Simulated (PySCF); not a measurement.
SMILES o1cccc1[SiH2]C=C (C6H8OSi) (GFN2-xTB optimised geometry):

```
16

C     -0.741    -3.145     0.476
C     -0.641    -2.065    -0.283
Si    -1.551    -0.445     0.020
C     -0.264     0.919     0.000
C      1.106     0.919     0.000
C      1.517     2.270     0.000
C      0.369     3.002     0.001
O     -0.705     2.201     0.001
H     -0.208    -4.060     0.263
H     -1.366    -3.163     1.354
H      0.002    -2.114    -1.155
H     -2.520    -0.198    -1.057
H     -2.237    -0.469     1.317
H      1.737     0.053     0.000
H      2.520     2.645    -0.001
H      0.195     4.060     0.000
```

Calculation: PySCF with PBE/def2-TZVP.

Problem. What are the frontier orbital energies and the dipole moment?

Solution. HOMO-2 -6.94 eV, HOMO-1 -6.91 eV, HOMO -5.61 eV, LUMO -1.47 eV, LUMO+1 -1.03 eV; dipole moment 1.05 D.

Meta-Löwdin charges at PBE/def2-TZVP: C1 -0.22, C2 -0.33, Si3 0.58, C4 -0.09, C5 -0.18, C6 -0.19, C7 0.02, O8 -0.20, H9 0.12, H10 0.12, H11 0.13, H12 -0.09, H13 -0.09, H14 0.14, H15 0.14, H16 0.14.
